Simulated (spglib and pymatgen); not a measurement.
```yaml
crystal:
  lattice:
    - [-4.82486, 4.82486, 3.12768]
    - [4.82486, -4.82486, 3.12768]
    - [4.82486, 4.82486, -3.12768]
  atoms:
    - { symbol: Y, position: [0.25000, 0.75000, 0.50000] }
    - { symbol: Y, position: [0.50000, 0.50000, 0.00000] }
    - { symbol: Co, position: [0.00000, 0.00000, 0.00000] }
    - { symbol: Co, position: [0.75000, 0.25000, 0.50000] }
    - { symbol: Co, position: [0.43469, 0.26409, 0.58206] }
    - { symbol: Co, position: [0.01409, 0.93203, 0.32940] }
    - { symbol: Co, position: [0.68203, 0.85263, 0.41794] }
    - { symbol: Co, position: [0.60263, 0.68469, 0.67060] }
    - { symbol: Co, position: [0.31531, 0.39737, 0.32940] }
    - { symbol: Co, position: [0.73591, 0.56531, 0.41794] }
    - { symbol: Co, position: [0.06797, 0.98591, 0.67060] }
    - { symbol: Co, position: [0.14737, 0.31797, 0.58206] }
    - { symbol: Co, position: [0.31531, 0.98591, 0.91794] }
    - { symbol: Co, position: [0.73591, 0.31797, 0.17060] }
    - { symbol: Co, position: [0.06797, 0.39737, 0.08206] }
    - { symbol: Co, position: [0.14737, 0.56531, 0.82940] }
    - { symbol: Co, position: [0.43469, 0.85263, 0.17060] }
    - { symbol: Co, position: [0.01409, 0.68469, 0.08206] }
    - { symbol: Co, position: [0.68203, 0.26409, 0.82940] }
    - { symbol: Co, position: [0.60263, 0.93203, 0.91794] }
    - { symbol: Si, position: [0.37500, 0.12500, 0.25000] }
    - { symbol: Si, position: [0.87500, 0.12500, 0.25000] }
    - { symbol: Si, position: [0.87500, 0.12500, 0.75000] }
    - { symbol: Si, position: [0.87500, 0.62500, 0.75000] }
```

Q: Write the same structure as an XYZ file.

A: 
```xyz
24
Lattice="-4.8249 4.8249 3.1277 4.8249 -4.8249 3.1277 4.8249 4.8249 -3.1277" Properties=species:S:1:pos:R:3 pbc="T T T"
Y      4.8249     0.0000     1.5638
Y      0.0000     0.0000     3.1277
Co     0.0000     0.0000     0.0000
Co     0.0000     4.8249     1.5638
Co     1.9852     3.6315     0.3651
Co     6.0182    -2.8396     1.9289
Co     2.8396     1.1934     3.4927
Co     3.6315     2.8396     1.9289
Co     1.9852     1.1934     1.1988
Co     1.1934     2.8396     2.7626
Co     7.6645    -1.1934     1.1988
Co     3.6315     1.9852    -0.3651
Co     7.6645     1.1934     1.1988
Co    -1.1934     2.8396     2.7626
Co     1.9852    -1.1934     1.1988
Co     6.0182     1.9852    -0.3651
Co     2.8396    -1.1934     3.4927
Co     3.6315    -2.8396     1.9289
Co     1.9852     6.0182     0.3651
Co     6.0182     2.8396     1.9289
Si     0.0000     2.4124     0.7819
Si    -2.4124     4.8249     2.3458
Si     0.0000     7.2373     0.7819
Si     2.4124     4.8249     2.3458
```

The structure is the DFT-relaxed one (GGA, GGA+U or r2SCAN) of Materials Project entry mp-1191660. Analysis: spglib and pymatgen, 0.01 Å.
